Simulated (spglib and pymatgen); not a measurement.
## CsLaCdTe$_{3}$ structure problem

```cif
data_Cd4Cs4La4Te12
_chemical_formula_sum 'Cs4 La4 Cd4 Te12'
_space_group_name_H-M_alt 'Cmcm'
_space_group_IT_number 63
_space_group_name_Hall '-C 2c 2'
_cell_length_a 4.71077
_cell_length_b 17.03393
_cell_length_c 12.28457
_cell_angle_alpha 90.000
_cell_angle_beta 90.000
_cell_angle_gamma 90.000
loop_
_space_group_symop_operation_xyz
  'x, y, z'
  '-x, -y, -z'
  '-x, -y, z+1/2'
  'x, y, -z+1/2'
  'x, -y, -z'
  '-x, y, z'
  '-x, y, -z+1/2'
  'x, -y, z+1/2'
  'x+1/2, y+1/2, z'
  '-x+1/2, -y+1/2, -z'
  '-x+1/2, -y+1/2, z+1/2'
  'x+1/2, y+1/2, -z+1/2'
  'x+1/2, -y+1/2, -z'
  '-x+1/2, y+1/2, z'
  '-x+1/2, y+1/2, -z+1/2'
  'x+1/2, -y+1/2, z+1/2'
loop_
_atom_site_label
_atom_site_type_symbol
_atom_site_symmetry_multiplicity
_atom_site_Wyckoff_symbol
_atom_site_fract_x
_atom_site_fract_y
_atom_site_fract_z
_atom_site_occupancy
Cs1 Cs 4 c 0.00000 0.74930 0.25000 1
La1 La 4 a 0.00000 0.00000 0.00000 1
Cd1 Cd 4 c 0.00000 0.46528 0.25000 1
Te1 Te 8 f 0.00000 0.37529 0.05722 1
Te2 Te 4 c 0.00000 0.06631 0.25000 1
```

Problem. Which lines does a powder of this crystal give with Ag Kα radiation (λ = 0.560885 Å)?

Solution. Simulated powder pattern, Ag Kα, λ = 0.560885 Å (kinematic, ideal powder, no thermal factors, no anomalous dispersion; the 30 strongest lines at most, above 1 %, up to 2θ = 30°):

```json
[
 {"2θ (°)": "3.77", "d (Å)": "8.517", "I/Imax (%)": "48", "hkl": "(020)"},
 {"2θ (°)": "8.72", "d (Å)": "3.690", "I/Imax (%)": "27", "hkl": "(023)"},
 {"2θ (°)": "8.87", "d (Å)": "3.625", "I/Imax (%)": "25", "hkl": "(130)"},
 {"2θ (°)": "9.19", "d (Å)": "3.500", "I/Imax (%)": "21", "hkl": "(042)"},
 {"2θ (°)": "9.25", "d (Å)": "3.477", "I/Imax (%)": "100", "hkl": "(131)"},
 {"2θ (°)": "10.31", "d (Å)": "3.122", "I/Imax (%)": "53", "hkl": "(132)"},
 {"2θ (°)": "10.48", "d (Å)": "3.071", "I/Imax (%)": "37", "hkl": "(004)"},
 {"2θ (°)": "10.58", "d (Å)": "3.041", "I/Imax (%)": "22", "hkl": "(113)"},
 {"2θ (°)": "11.86", "d (Å)": "2.714", "I/Imax (%)": "9.9", "hkl": "(133)"},
 {"2θ (°)": "12.50", "d (Å)": "2.577", "I/Imax (%)": "18", "hkl": "(062)"},
 {"2θ (°)": "12.79", "d (Å)": "2.518", "I/Imax (%)": "45", "hkl": "(152)"},
 {"2θ (°)": "12.93", "d (Å)": "2.491", "I/Imax (%)": "13", "hkl": "(044)"},
 {"2θ (°)": "13.68", "d (Å)": "2.355", "I/Imax (%)": "36", "hkl": "(200)"},
 {"2θ (°)": "14.07", "d (Å)": "2.289", "I/Imax (%)": "13", "hkl": "(153)"},
 {"2θ (°)": "15.14", "d (Å)": "2.129", "I/Imax (%)": "17", "hkl": "(171)+(080)"},
 {"2θ (°)": "15.85", "d (Å)": "2.034", "I/Imax (%)": "41", "hkl": "(135)"},
 {"2θ (°)": "16.03", "d (Å)": "2.012", "I/Imax (%)": "9.2", "hkl": "(082)"},
 {"2θ (°)": "16.24", "d (Å)": "1.985", "I/Imax (%)": "11", "hkl": "(223)"},
 {"2θ (°)": "16.50", "d (Å)": "1.954", "I/Imax (%)": "9.2", "hkl": "(242)"},
 {"2θ (°)": "16.87", "d (Å)": "1.912", "I/Imax (%)": "27", "hkl": "(173)"},
 {"2θ (°)": "17.26", "d (Å)": "1.869", "I/Imax (%)": "19", "hkl": "(204)"},
 {"2θ (°)": "18.57", "d (Å)": "1.739", "I/Imax (%)": "12", "hkl": "(262)+(191)"},
 {"2θ (°)": "18.86", "d (Å)": "1.711", "I/Imax (%)": "9.1", "hkl": "(244)"},
 {"2θ (°)": "20.45", "d (Å)": "1.580", "I/Imax (%)": "9.6", "hkl": "(280)+(137)"},
 {"2θ (°)": "21.52", "d (Å)": "1.502", "I/Imax (%)": "10", "hkl": "(331)"},
 {"2θ (°)": "22.39", "d (Å)": "1.445", "I/Imax (%)": "10", "hkl": "(048)"},
 {"2θ (°)": "24.04", "d (Å)": "1.347", "I/Imax (%)": "11", "hkl": "(2 10 2)+(353)"},
 {"2θ (°)": "25.14", "d (Å)": "1.289", "I/Imax (%)": "11", "hkl": "(335)+(0 12 4)"},
 {"2θ (°)": "25.81", "d (Å)": "1.256", "I/Imax (%)": "10", "hkl": "(373)+(1 13 1)"},
 {"2θ (°)": "26.33", "d (Å)": "1.231", "I/Imax (%)": "12", "hkl": "(248)"}
]
```

Coordinates from mp-12491 of the Materials Project (computed, not measured). Worked out with spglib and pymatgen to 0.01 Å.
